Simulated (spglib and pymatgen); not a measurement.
# HfVGe in P4/nmm

Space group P4/nmm, origin choice 1 (No. 129); a = b = 3.680 Å, c = 7.248 Å, α = β = γ = 90.00°

```tsv
atom	site	symmetry	x	y	z
Hf	2c	4mm	0.0000	0.5000	0.3618
V	2a	-4m2	0.0000	0.0000	0.0000
Ge	2c	4mm	0.5000	0.0000	0.2495
```

Q: Do the factor-group analysis of the Γ-point phonons.

A: Point group 4/mmm, 6 atoms in the primitive cell, 18 modes. Γ = 2A1g + B1g + 3Eg + 3A2u + 3Eu. Acoustic: A2u + Eu. IR active: 2A2u + 2Eu. Raman active: 2A1g + B1g + 3Eg. Silent: none. (Labels as in phonopy's character tables, standard setting.)

The structure is the DFT-relaxed one (GGA, GGA+U or r2SCAN) of Materials Project entry mp-1018726. Analysis: spglib and pymatgen, 0.01 Å.
